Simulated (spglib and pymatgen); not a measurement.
Ce3MnBi5 in P6₃/mcm

Space group P6₃/mcm (No. 193); a = 9.409 Å, b = 9.409 Å, c = 6.434 Å, α = 90.00°, β = 90.00°, γ = 120.00°

| atom | site | symmetry | x | y | z |
|---|---|---|---|---|---|
| Ce | 6g | m2m | 0.3815 | 0.3815 | 0.2500 |
| Mn | 2b | -3.m | 0.0000 | 0.0000 | 0.0000 |
| Bi | 6g | m2m | 0.2459 | 0.2459 | 0.7500 |
| Bi | 4d | 3.2 | 0.3333 | 0.6667 | 0.0000 |

All Bi atoms are moved by 0.15 Å along [001], the rest is kept.

Give the symmetry of the changed crystal and its independent sites.

Hexagonal, point group 6mm (order 12, from 24), Pearson symbol hP18. Sites in one of the equivalent settings:

Space group P6₃cm (No. 185); a = b = 9.4088 Å, c = 6.4337 Å, α = β = 90.00°, γ = 120.00°

```json
[
 {"atom": "Ce", "site": "6c", "symmetry": "..m", "x": "0.3815", "y": "0.3815", "z": "0.2500"},
 {"atom": "Mn", "site": "2a", "symmetry": "3.m", "x": "0.0000", "y": "0.0000", "z": "0.0000"},
 {"atom": "Bi", "site": "6c", "symmetry": "..m", "x": "0.2459", "y": "0.2459", "z": "0.7733"},
 {"atom": "Bi", "site": "4b", "symmetry": "3..", "x": "0.3333", "y": "0.6667", "z": "0.0233"}
]
```

The structure is the DFT-relaxed one (GGA, GGA+U or r2SCAN) of Materials Project entry mp-639263. (spglib and pymatgen; tolerance 0.01 Å.)
